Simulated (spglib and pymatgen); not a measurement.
Dy₇(TePd)₂ in Imm2

Space group Imm2 (No. 44); a = 3.948 Å, b = 15.725 Å, c = 9.646 Å, α = β = γ = 90.00°

```json
[
 {"atom": "Dy", "site": "4d", "symmetry": "m..", "x": "0.0000", "y": "0.1431", "z": "0.7336"},
 {"atom": "Dy", "site": "2b", "symmetry": "mm2", "x": "0.5000", "y": "0.0000", "z": "0.4976"},
 {"atom": "Dy", "site": "4d", "symmetry": "m..", "x": "0.5000", "y": "0.1288", "z": "0.0853"},
 {"atom": "Dy", "site": "4d", "symmetry": "m..", "x": "0.0000", "y": "0.1831", "z": "0.3785"},
 {"atom": "Te", "site": "2a", "symmetry": "mm2", "x": "0.0000", "y": "0.0000", "z": "0.2369"},
 {"atom": "Te", "site": "2b", "symmetry": "mm2", "x": "0.0000", "y": "0.5000", "z": "0.3373"},
 {"atom": "Pd", "site": "4d", "symmetry": "m..", "x": "0.0000", "y": "0.2619", "z": "0.0714"}
]
```

The cell is strained by +2 % along [111]; perpendicular directions and fractional coordinates are kept.

**Question.** Which space group has the crystal after this change?

**Answer.** Triclinic, point group 1 (order 1, from 4), Pearson symbol aP11. (No energy is implied.) Sites in one of the equivalent settings:

Space group P1 (No. 1); a = 3.9516 Å, b = 9.4617 Å, c = 9.5901 Å, α = 61.18°, β = 78.58°, γ = 78.16°

```tsv
atom	site	symmetry	x	y	z
Dy	1a	1	0.1431	0.5905	0.1233
Dy	1a	1	0.8569	0.8767	0.4095
Dy	1a	1	0.5000	0.4976	0.5024
Dy	1a	1	0.3712	0.2141	0.0435
Dy	1a	1	0.6288	0.9565	0.7859
Dy	1a	1	0.1831	0.1953	0.4384
Dy	1a	1	0.8169	0.5616	0.8047
Te	1a	1	0.0000	0.2369	0.7631
Te	1a	1	0.5000	0.8373	0.1627
Pd	1a	1	0.2619	0.8094	0.6667
Pd	1a	1	0.7381	0.3333	0.1906
```

The structure is the DFT-relaxed one (GGA, GGA+U or r2SCAN) of Materials Project entry mp-1212830. By spglib and pymatgen, symprec 0.01 Å.
